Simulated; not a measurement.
## NaSrYWO6 (F-43m): the dielectric response by several routes

How strongly does NaSrYWO6 (F-43m) screen? Routes: perturbation theory, a sum over states and the RPA step of G0W0.

Program: an electronic-structure code. Level of theory: linear response on PBE, plane waves, PAW. Results are calculated unless marked as measured.

**1. Starting point**

The structure is cubic, space group F-43m (No. 216). Conventional cell: a = 8.344 Å, b = 8.344 Å, c = 8.344 Å, α = 90.00°, β = 90.00°, γ = 90.00°. Na has 12 O at 2.95 Å nearest. Sr has 12 O at 2.95 Å nearest. Nearest to Y lie 6 O at 2.23 Å. Nearest to W lie 6 O at 1.95 Å. Nearest to O lie 1 W at 1.95 Å and 1 Y at 2.23 Å and 2 Sr at 2.95 Å and 2 Na at 2.95 Å. Farther neighbours and most contacts between anions are not listed.

The cell and positions are those that the Materials Project relaxed with its own functionals (PBE, PBE+U or r2SCAN), kept fixed. Spin-orbit coupling is left out unless a step names it.

**2. Response to a homogeneous field**

The response to a uniform field gives ε∞, a yardstick for the screening that GW builds on its mesh.

This step: dielectric response by perturbation theory, PBE, plane waves, PAW; PAW set soft_1.

File input.yaml:

```yaml
crystal:
  lattice:
    - [0.0, 4.17201834, 4.17201834]
    - [4.17201834, 0.0, 4.17201834]
    - [4.17201834, 4.17201834, 0.0]
  atoms:
    - { symbol: Na, position: [0.25, 0.25, 0.25] }
    - { symbol: Sr, position: [0.75, 0.75, 0.75] }
    - { symbol: "Y", position: [0.5, 0.5, 0.5] }
    - { symbol: W, position: [0.0, 0.0, 0.0] }
    - { symbol: O, position: [0.76666543, 0.23333457, 0.23333457] }
    - { symbol: O, position: [0.23333457, 0.76666543, 0.76666543] }
    - { symbol: O, position: [0.76666543, 0.76666543, 0.23333457] }
    - { symbol: O, position: [0.23333457, 0.23333457, 0.76666543] }
    - { symbol: O, position: [0.23333457, 0.76666543, 0.23333457] }
    - { symbol: O, position: [0.76666543, 0.23333457, 0.76666543] }
kpoints:
  mp_grid: { grid: [4, 4, 4] }
hamiltonian:
  xc: pbe
  pseudopotentials: { kind: paw, paw: { folder: soft_1 } }
scf:
  occupations: { method: fixed }
dielectric: {}
```

Run with:

```sh
> dft run input.yaml --threads 2 --pin off --max-ram 92160MiB --backend cuda --events-out ev --progress --plain --runs-dir out --devices 1 --max-vram 13GiB
```

Numbers of over 12 decimals in the logs are rounded to 6 here.

The program printed:

```text
GPUs: using 1 of 1 available (devices: 1).
Engine: dft, x86_64-unknown-linux-gnu
Pseudopotentials: kind: paw
Pseudopotential: Na, paw, valence charge 9, recommended cutoff 420 eV (normal), soft_1/Na.paw
Pseudopotential: Sr, paw, valence charge 10, recommended cutoff 420 eV (normal), soft_1/Sr.paw
Pseudopotential: Y, paw, valence charge 11, recommended cutoff 420 eV (normal), soft_1/Y.paw
Pseudopotential: W, paw, valence charge 14, recommended cutoff 420 eV (normal), soft_1/W.paw
Pseudopotential: O, paw, valence charge 6, recommended cutoff 420 eV (normal), soft_1/O.paw
Functional definition: PBE
  parameter kappa = 0.804
  parameter beta = 0.066725
  exchange = pbe_x(kappa = kappa, mu = beta*pi^2/3)
  correlation = pbe_c(beta = beta)
device memory: the entry about to start is reckoned to put 2.0 GiB on a device that reports 60.1 GiB free (of which the cap on the GPU budget leaves the run 13.0 GiB)
GPU FFT provider: cuFFT
GPU libraries: cuBLAS 13.8.2, cuFFT 12.4.0, cuSOLVER 12.3.4
Crystal: 10 atoms, lattice volume = 145.234 Å³
Basis set: ecut = 420 eV, 2741 PW (Γ), exchange–correlation on 80×80×80 points (8 copies of the dense FFT grid, shifted against one another)
Bands: 50, of which v1, the nominal top of the filled ones, is band 40 counted from 1 (39 counted from 0)
Symmetry: 24 space group operations
k-points: 18 of 64 (irreducible under 4 space group operations, time reversal used)
Non-local potential: Na, projectors of the file, l = 0: 3, l = 1: 2, l = 2: 1
Non-local potential: Sr, projectors of the file, l = 0: 3, l = 1: 2, l = 2: 2
Non-local potential: Y, projectors of the file, l = 0: 3, l = 1: 2, l = 2: 2, l = 3: 1
Non-local potential: W, projectors of the file, l = 0: 3, l = 1: 2, l = 2: 2, l = 3: 1
Non-local potential: O, projectors of the file, l = 0: 2, l = 1: 2, l = 2: 1
PAW form: soft (Blöchl's): semilocal exchange-correlation on the pseudo side does not see the compensation charge
PAW one-centre angular grid: Na, 110 points (default); XC on 64 Gauss nodes
PAW one-centre angular grid: Sr, 110 points (default); XC on 64 Gauss nodes
PAW one-centre angular grid: Y, 590 points (default); XC on 64 Gauss nodes
PAW one-centre angular grid: W, 590 points (default); XC on 64 Gauss nodes
PAW one-centre angular grid: O, 110 points (default); XC on 64 Gauss nodes
Initial density: superposition of atomic densities (chi_scale 0.1, normalization cell, long waves kept (reshape's long-wave potential 0.02 eV rms))
Initial wavefunctions: pseudopotential atomic-orbital guess
GPU buffer pool allocated for 64000 grid points (all kernels)
GPU transforms: local potential and band sums: pruned to the plane-wave sphere, on 40×40×40
Functional: x = pbe(κ = 0.804, μ = 0.219515), c = pbe(β = 0.066725)
SCF iter   1: F=—  HF=-22688.253511 eV  |F-HF|=—  |Δ(HF+E_count)|=         —  Δρ=8.63e-2  dr2=2.55e1  ethr=3.10e-3  ⟨swp⟩=5.7  Hψ=3400  notcnv=0  defer=124
preconditioner: auto → Resta (q_TF=auto, 2.470 Å⁻¹)  ε∞=3.8  [insulator: Δε(μ)=3.196 eV  Ē_g=14.180 eV  n_scr=26 (ndim 8)  ℏωp=23.9 eV  f_vac=0.000  ε∞_Penn≈3.8]
SCF iter   2: F=—  HF=-22682.035112 eV  |F-HF|=—  |Δ(HF+E_count)|=    6.22e0  Δρ=3.38e-2  dr2=1.57e0  ethr=3.10e-3  ⟨swp⟩=4.4  Hψ=2229  notcnv=0  defer=124
SCF iter   3: F=—  HF=-22681.768061 eV  |F-HF|=—  |Δ(HF+E_count)|=   2.67e-1  Δρ=1.43e-2  dr2=2.98e-1  ethr=1.96e-3  ⟨swp⟩=2.7  Hψ=1595  notcnv=0  defer=128
SCF iter   4: F=—  HF=-22681.766670 eV  |F-HF|=—  |Δ(HF+E_count)|=   1.39e-3  Δρ=7.15e-3  dr2=6.07e-2  ethr=3.72e-4  ⟨swp⟩=2.2  Hψ=1377  notcnv=0  defer=130
SCF iter   5: F=—  HF=-22681.779883 eV  |F-HF|=—  |Δ(HF+E_count)|=   1.32e-2  Δρ=1.95e-3  dr2=6.66e-3  ethr=7.58e-5  ⟨swp⟩=2.0  Hψ=1299  notcnv=0  defer=132
SCF iter   6: F=—  HF=-22681.782238 eV  |F-HF|=—  |Δ(HF+E_count)|=   2.35e-3  Δρ=9.80e-4  dr2=2.75e-3  ethr=8.32e-6  ⟨swp⟩=3.0  Hψ=1665  notcnv=0  defer=135
SCF iter   7: F=—  HF=-22681.781559 eV  |F-HF|=—  |Δ(HF+E_count)|=   6.79e-4  Δρ=3.68e-4  dr2=3.76e-4  ethr=3.43e-6  ⟨swp⟩=2.0  Hψ=1206  notcnv=0  defer=135
SCF iter   8: F=—  HF=-22681.781590 eV  |F-HF|=—  |Δ(HF+E_count)|=   3.16e-5  Δρ=6.87e-5  dr2=9.76e-6  ethr=4.70e-7  ⟨swp⟩=2.0  Hψ=1233  notcnv=0  defer=124
SCF iter   9: F=—  HF=-22681.781451 eV  |F-HF|=—  |Δ(HF+E_count)|=   1.39e-4  Δρ=1.97e-5  dr2=1.15e-6  ethr=1.22e-8  ⟨swp⟩=2.0  Hψ=1543  notcnv=0  defer=122
SCF iter  10: F=—  HF=-22681.781451 eV  |F-HF|=—  |Δ(HF+E_count)|=   2.37e-7  Δρ=4.25e-6  dr2=6.11e-8  ethr=1.43e-9  ⟨swp⟩=2.0  Hψ=1349  notcnv=0  defer=122
SCF iter  11: F=—  HF=-22681.781451 eV  |F-HF|=—  |Δ(HF+E_count)|=   1.35e-9  Δρ=8.50e-7  dr2=2.06e-9  ethr=7.64e-11  ⟨swp⟩=2.0  Hψ=1399  notcnv=0  defer=122
SCF iter  12: F=-22681.781451 eV  HF=-22681.781451 eV  |F-HF|=2.91e-11  |Δ(HF+E_count)|=  8.29e-10  Δρ=1.70e-7  dr2=4.15e-11  ethr=1.00e-12  ⟨swp⟩=13.4  Hψ=5331  notcnv=0
SCF 1 converged in 12 iterations: F = -22681.781451 eV  dr2 = 4.15e-11
  greatest PAW one-centre occupation: 1.000 electrons in one spin orbital (limit 2), on the W atom at site 3 (counted from 0), in its partial waves of l = 0
the response reads at least the filled bands of the reference SCF and the lowest empty band at each k-point, and that SCF's band table does not vouch for those bands. The notice of the band table in this run's record says why
device memory: the entry about to start is reckoned to put 0.8 GiB on a device that reports 59.1 GiB free (of which the cap on the GPU budget leaves the run 13.0 GiB)
NSCF: frozen V_eff on 1 k-points
device memory: the entry about to start is reckoned to put 0.1 GiB (of the 0.1 GiB reckoned in all, the device holds 0.1 GiB already) on a device that reports 59.1 GiB free (of which the cap on the GPU budget leaves the run 13.0 GiB)
device memory: the entry about to start is reckoned to put 1.4 GiB (of the 1.5 GiB reckoned in all, the device holds 0.1 GiB already) on a device that reports 59.1 GiB free (of which the cap on the GPU budget leaves the run 12.9 GiB)
DFPT response loops at Γ: preconditioner auto → Resta (q_TF=auto, 2.470 Å⁻¹)  ε∞=4.9 (no band partly filled); β = 1.00, the filter's whole step (`scf.mixing.beta` (0.50) is not read by the response loops at its default; to damp them type it under 1.00, their step now; it binds the ground state too); Broyden in place of MSR1
── the response to a field inside a basis, on 4×4×4 k-points: an SCF that follows is theirs, and a resumed run solves both again ──
device memory: the entry about to start is reckoned to put 0.3 GiB on a device that reports 55.1 GiB free (of which the cap on the GPU budget leaves the run 12.9 GiB)
GPU FFT provider: cuFFT
GPU libraries: cuBLAS 13.8.2, cuFFT 12.4.0, cuSOLVER 12.3.4
Bands: 41, of which v1, the nominal top of the filled ones, is band 40 counted from 1 (39 counted from 0)
k-points: 10 of 64 (irreducible under 6 space group operations, time reversal used)
Initial density: handed on by an earlier stage of this run
Initial wavefunctions: pseudopotential atomic-orbital guess (no wavefunctions were taken with the density)
GPU buffer pool allocated for 64000 grid points (all kernels)
GPU transforms: band sums: pruned to the plane-wave sphere, on 40×40×40
Eigensolver: Dense (10 Hₖ)
SCF iter   1: F=—  HF=-22681.595301 eV  |F-HF|=—  |Δ(HF+E_count)|=         —  Δρ=4.32e-4  dr2=7.73e-5  ethr=1.00e-1
preconditioner: auto → Resta (q_TF=auto, 2.470 Å⁻¹)  ε∞=5.1  [insulator: Δε(μ)=2.627 eV  Ē_g=12.365 eV  n_scr=26 (ndim 8)  ℏωp=25.0 eV  f_vac=0.039  ε∞_Penn≈5.1]
SCF iter   2: F=—  HF=-22681.595369 eV  |F-HF|=—  |Δ(HF+E_count)|=   6.85e-5  Δρ=2.38e-4  dr2=2.88e-5  ethr=9.67e-8
SCF iter   3: F=—  HF=-22681.595403 eV  |F-HF|=—  |Δ(HF+E_count)|=   3.35e-5  Δρ=7.01e-5  dr2=5.11e-6  ethr=3.59e-8
SCF iter   4: F=—  HF=-22681.595402 eV  |F-HF|=—  |Δ(HF+E_count)|=   6.72e-7  Δρ=1.61e-5  dr2=4.37e-7  ethr=6.39e-9
SCF iter   5: F=-22681.595402 eV  HF=-22681.595402 eV  |F-HF|=2.81e-9  |Δ(HF+E_count)|=   1.27e-7  Δρ=4.83e-6  dr2=5.51e-8  ethr=5.46e-10
SCF 1 converged in 5 iterations: F = -22681.595402 eV  dr2 = 5.51e-8
device memory: the entry about to start is reckoned to put 0.1 GiB on a device that reports 55.2 GiB free (of which the cap on the GPU budget leaves the run 12.9 GiB)
device memory: the entry about to start is reckoned to put 1.7 GiB on a device that reports 52.5 GiB free (of which the cap on the GPU budget leaves the run 12.8 GiB)
DFPT response loops at Γ: preconditioner auto → Resta (q_TF=auto, 2.470 Å⁻¹)  ε∞=4.8 (no band partly filled); β = 1.00, the filter's whole step (`scf.mixing.beta` (0.50) is not read by the response loops at its default; to damp them type it under 1.00, their step now; it binds the ground state too); Broyden in place of MSR1
SCF converged after 12 iterations
Free energy (F): -22681.781451 eV
Harris-Foulkes:  -22681.781451 eV  (|F-HF|=2.91e-11)
Internal energy: -22681.781451 eV  (E = F + TS)
E sigma→0 (E₀):  -22681.781451 eV
Fermi energy:    7.282213 eV
--- Per-component energies (eV) ---
  E_band       = -669.792473
  E_kinetic    = 2086.455873
  E_local      = -5854.224514  (includes V_loc(G=0)·N_el)
  E_nonlocal   = 823.955283
  E_hartree    = 2030.493991
  E_xc         = -1089.504114
  E_vxc        = -1189.432565  (∫ρ·V_xc dr)
  E_paw        = -15350.433650  (= ΣΔE_a)
  E_vpaw       = -597.539319  (= ΣTr[D̂ρ^β])
  E_aug_tail   = 0.004794  (compensation charges beyond the density's cutoff)
  E_ewald      = -5328.529115
  E_smearing   = -0.000000  (= −TS)
  E_closure    = -0.000000  (closes the sum)
  Σ components = -22681.781451   (vs F -22681.781451, Δ=0.00e0)
--- Band table (eV; the first three rows and the last of 18) ---
  k-point 0: bands = [... 36 lower, 6.6952, 7.2822, 7.2822, 7.2822, 9.7643, 9.7643, 9.7643, 11.4813, ... 6 higher]
  k-point 1: bands = [... 36 lower, 6.3882, 7.0505, 7.0505, 7.1560, 10.1283, 10.2619, 10.2619, 12.2693, ... 6 higher]
  k-point 2: bands = [... 36 lower, 6.5351, 6.7799, 6.7799, 6.9789, 10.4842, 10.7235, 10.7235, 13.3742, ... 6 higher]
  k-point 17: bands = [... 36 lower, 6.2497, 6.2641, 6.7528, 6.9485, 10.5200, 10.5977, 11.1656, 13.7469, ... 6 higher]
--- Dielectric response (ions clamped): 3 representative field directions + reference, inside a basis on a mesh of 64 k-points (Σ response iterations 18) ---
  ε∞ (high-frequency dielectric tensor):
        4.541134    -0.000000     0.000000
       -0.000000     4.541134     0.000000
        0.000000     0.000000     4.541134
  Born effective charges Z* (e; rows j = field, columns β = displacement):
    site 0:
         1.18755    0.00000   -0.00000
        -0.00000    1.18755    0.00000
        -0.00000    0.00000    1.18755
    site 1:
         2.57532    0.00000   -0.00000
        -0.00000    2.57532    0.00000
         0.00000    0.00000    2.57532
    site 2:
         5.19264    0.00000   -0.00000
        -0.00000    5.19264    0.00000
        -0.00000    0.00000    5.19264
    site 3:
         7.85185    0.00000   -0.00000
         0.00000    7.85185    0.00000
        -0.00000    0.00000    7.85185
    site 4:
        -5.17666    0.00000    0.00000
         0.00000   -1.61351    0.17015
        -0.00000    0.17015   -1.61351
    site 5:
        -5.17666   -0.00000    0.00000
        -0.00000   -1.61351   -0.17015
         0.00000   -0.17015   -1.61351
    site 6:
        -1.61351   -0.17015   -0.00000
        -0.17015   -1.61351   -0.00000
        -0.00000   -0.00000   -5.17666
    site 7:
        -1.61351    0.17015    0.00000
         0.17015   -1.61351   -0.00000
         0.00000    0.00000   -5.17666
    site 8:
        -1.61351    0.00000    0.17015
         0.00000   -5.17666    0.00000
         0.17015    0.00000   -1.61351
    site 9:
        -1.61351    0.00000   -0.17015
         0.00000   -5.17666   -0.00000
        -0.17015   -0.00000   -1.61351
  Z* charge neutrality: 2.827e-3 e pre-enforcement
  solved inside a basis spanned on kpoints, on 4×4×4 k-points, its susceptibility summed on 8×8×8: ε∞ is read to err by 1.8e-2, Z* by 2.7e-2 e (field_mesh: kpoints solves on kpoints); Z* is corrected for what the basis lacks
```

Wall time 35 s (1 × NVIDIA H100 80GB HBM3 (shared by 6 runs) with 2 threads of AMD EPYC 7R13 (Zen 3), shared host); peak memory 1.6 GiB; 44 s of CPU time.

In the SCF lines HF is the Harris–Foulkes energy and dr2 the Hartree energy of the density residual, in eV; the loop may stop once dr2 is under the threshold and the program's other checks hold. Hψ counts applications of the Hamiltonian.

This step gave:

```
stated error of ε∞ : 0.018
```

One over ε∞ averages 0.22, near the quarter of exact exchange in PBE0.

High-frequency dielectric tensor:

```
4.54 0.00 0.00
0.00 4.54 0.00
0.00 0.00 4.54
```

Born effective charge (e), principal values of the symmetric part by kind of site:

| atom | atoms with these values | low | middle | high | mean |
| --- | --- | --- | --- | --- | --- |
| Na1 | 1 | 1.19 | 1.19 | 1.19 | 1.19 |
| Sr2 | 1 | 2.58 | 2.58 | 2.58 | 2.58 |
| Y3 | 1 | 5.19 | 5.19 | 5.19 | 5.19 |
| W4 | 1 | 7.85 | 7.85 | 7.85 | 7.85 |
| O5 | 6 | -5.18 | -1.78 | -1.44 | -2.80 |

In full for Na1:

```
1.19 0.00 0.00
0.00 1.19 0.00
0.00 0.00 1.19
```

**3. Independent-particle spectrum**

The independent-particle spectrum shows where the oscillator strength lies, before excitons and local fields.

This step: independent-particle optics on PBE, plane waves, PAW; PAW set soft_1.

Changes to input.yaml since step 2:

```diff
@@ -17,3 +17,3 @@
 kpoints:
-  mp_grid: { grid: [4, 4, 4] }
+  mp_grid: { grid: [6, 6, 6] }
 hamiltonian:
@@ -23,2 +23,4 @@
   occupations: { method: fixed }
-dielectric: {}
+  n_extra_bands: 99
+output:
+  optics: { e_range: [0, 25], de: 0.1, sigma: 0.2 }
```

The program printed:

```text
[...]
GPUs: using 1 of 1 available (devices: 1).
[...]
GPU FFT provider: cuFFT
GPU libraries: cuBLAS 13.8.2, cuFFT 12.4.0, cuSOLVER 12.3.4
Crystal: 10 atoms, lattice volume = 145.234 Å³
Basis set: ecut = 420 eV, 2741 PW (Γ)
Bands: 139, of which v1, the nominal top of the filled ones, is band 40 counted from 1 (39 counted from 0)
Symmetry: 24 space group operations
[...]
k-points: 16 of 216 (time reversal used)
[...]
GPU buffer pool allocated for 64000 grid points (all kernels)
[...]
SCF iter   1: F=—  HF=-22688.263466 eV  |F-HF|=—  |Δ(HF+E_count)|=         —  Δρ=8.64e-2  dr2=2.55e1  ethr=3.10e-3  ⟨swp⟩=4.2  Hψ=8071  notcnv=0  defer=1504
[...]
SCF iter  12: F=-22681.782551 eV  HF=-22681.782551 eV  |F-HF|=3.64e-12  |Δ(HF+E_count)|=  8.37e-11  Δρ=7.47e-8  dr2=6.26e-12  ethr=1.00e-12  ⟨swp⟩=15.0  Hψ=19020  notcnv=0
SCF 1 converged in 12 iterations: F = -22681.782551 eV  dr2 = 6.26e-12
[...]
Optics k sum: 0 of 16 k-points
Optics k sum: 1 of 16 k-points
[...]
Optics k sum: 16 of 16 k-points
[...]
SCF converged after 12 iterations
Free energy (F): -22681.782551 eV
[...]
Internal energy: -22681.782551 eV  (E = F + TS)
E sigma→0 (E₀):  -22681.782551 eV
Fermi energy:    7.281667 eV
[...]
--- Band table (eV; the first three rows and the last of 16) ---
  k-point 0: bands = [... 36 lower, 6.6947, 7.2817, 7.2817, 7.2817, 9.7645, 9.7645, 9.7645, 11.4811, ... 95 higher]
  k-point 1: bands = [... 36 lower, 6.5184, 7.1682, 7.1682, 7.2220, 9.9515, 10.0225, 10.0225, 11.8621, ... 95 higher]
  k-point 2: bands = [... 36 lower, 6.4464, 6.9232, 6.9232, 7.0778, 10.3045, 10.4930, 10.4930, 12.7303, ... 95 higher]
  k-point 15: bands = [... 36 lower, 6.1828, 6.3755, 6.5389, 7.0896, 10.1784, 10.8875, 11.1662, 13.7450, ... 95 higher]
```

Wall time 28 s (1 × NVIDIA H100 80GB HBM3 (shared by 6 runs) with 2 threads); peak memory 1.9 GiB.

Numbers from this step:

```
ε∞ without local fields (xx, yy, zz)                                   : 5.017, 5.017, 5.017
electrons in the f-sum (xx, yy, zz)                                    : 57.38, 57.38, 57.38
bands in the explicit sum (the static value is completed to all bands) : 139
```

The sum gives ε∞ = 5.02 without local fields.

The ε₂, xx=yy=zz has structure finer than the step of the table below, so its rows give means over 1 eV, whole bins alone (the curve runs from 0 to 25 eV). Peaks (eV: height): 4.2: 8.55, 8.0: 5.04, 22.2: 2.77.

Independent particles, no local fields, Gaussian width 0.2 eV. ε₂, xx=yy=zz against photon energy; means over each step:

| photon energy (eV) | ε₂, xx=yy=zz |
| --- | --- |
| 1 | 0 |
| 2 | 0.00136 |
| 3 | 1.27 |
| 4 | 6.54 |
| 5 | 3.43 |
| 6 | 1.65 |
| 7 | 3.57 |
| 8 | 4.47 |
| 9 | 3.92 |
| 10 | 3.49 |
| 11 | 2.12 |
| 12 | 1.25 |
| 13 | 1.06 |
| 14 | 1.10 |
| 15 | 1.44 |
| 16 | 1.23 |
| 17 | 0.849 |
| 18 | 0.932 |
| 19 | 1.09 |
| 20 | 0.901 |
| 21 | 0.740 |
| 22 | 2.16 |
| 23 | 1.93 |
| 24 | 1.27 |

Independent particles, no local fields, Gaussian width 0.2 eV. Table of loss function, xx=yy=zz by photon energy; read off at these points:

| photon energy (eV) | loss function, xx=yy=zz |
| --- | --- |
| 2.00 | 0 |
| 2.50 | 3.4e-4 |
| 3.00 | 0.0103 |
| 3.50 | 0.0434 |
| 4.00 | 0.0719 |
| 4.50 | 0.163 |
| 5.00 | 0.275 |
| 5.40 | 0.304 |
| 5.50 | 0.284 |
| 6.00 | 0.110 |
| 6.50 | 0.0985 |
| 7.00 | 0.142 |
| 7.50 | 0.149 |
| 8.00 | 0.162 |
| 8.50 | 0.213 |
| 9.00 | 0.246 |
| 9.50 | 0.240 |
| 10.00 | 0.285 |
| 10.50 | 0.320 |
| 11.00 | 0.481 |
| 11.50 | 0.587 |
| 12.00 | 0.865 |
| 12.50 | 0.720 |
| 13.00 | 0.756 |
| 13.50 | 0.593 |
| 14.00 | 0.463 |
| 14.50 | 0.410 |
| 15.00 | 0.536 |
| 15.50 | 0.569 |
| 16.00 | 0.605 |
| 16.40 | 0.755 |
| 16.50 | 0.733 |
| 17.00 | 0.685 |
| 17.50 | 0.440 |
| 17.90 | 0.575 |
| 18.00 | 0.569 |
| 18.50 | 0.432 |
| 19.00 | 0.457 |
| 19.50 | 0.547 |
| 19.90 | 0.584 |
| 20.00 | 0.582 |
| 20.50 | 0.419 |
| 21.00 | 0.274 |
| 21.50 | 0.188 |
| 22.00 | 0.252 |
| 22.50 | 0.433 |
| 23.00 | 0.476 |
| 23.50 | 0.546 |
| 24.00 | 0.751 |
| 24.50 | 1.32 |
| 25.00 | 1.55 |

(Continued in part 2 of 2.)

[Paths, hosts, dates, memory and timing lines, banners, echoed tables and standing remarks are left out of the program output.]

[Logs are printed without paths, hosts, clocks, repeated set-up lines and the standing remarks that a program may print on its own settings, such as how far it seeks lower states.]

[Runs of the session that timed out or met a known fault of the program may be left out.]

[Cells called generated may have been cut or substituted from an entry of the Crystallography Open Database or the Materials Project.]

[Hosts, paths, dates, database ids (printed as entryN), source tags and the programs' standing remarks are cut or masked in the printed files.]
